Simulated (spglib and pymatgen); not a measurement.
## Ce$_{2}$ZnSb$_{4}$: one structure

A powder of Ce$_{2}$ZnSb$_{4}$ is tetragonal.

Simulated powder pattern, Mo Kα, λ = 0.71073 Å (kinematic, ideal powder, no thermal factors, no anomalous dispersion; the 18 strongest lines at most, above 1 %, up to 2θ = 45°):

```
2θ (°)  I/Imax (%)
------  ----------
12.18           17
12.32           22
13.11          6.9
13.73           30
15.32           28
15.43          100
16.26          7.8
18.58           47
22.27           14
22.36          9.2
22.41           22
24.17           16
24.79          9.6
26.40           17
29.27           20
30.72           28
39.82          7.4
42.32          7.4
```

Problem. Assign Miller indices and find the cell.

Solution. Centring P, a = 4.4024 Å, b = 4.4024 Å, c = 10.0517 Å, α = 90.00°, β = 90.00°, γ = 90.00°. Lines: 12.18° (003), 12.32° (102), 13.11° (110), 13.73° (111), 15.32° (103), 15.43° (112), 16.26° (004), 18.58° (200), 22.27° (203), 22.36° (212), 22.41° (105), 24.17° (213), 24.79° (204), 26.40° (220), 29.27° (215), 30.72° (312), 39.82° (325), 42.32° (420). The structure behind the pattern has space group P-4m2 (No. 115); the lines alone need not fix it.

The structure is the DFT-relaxed one (GGA, GGA+U or r2SCAN) of Materials Project entry mp-1226796. By spglib and pymatgen, symprec 0.01 Å.
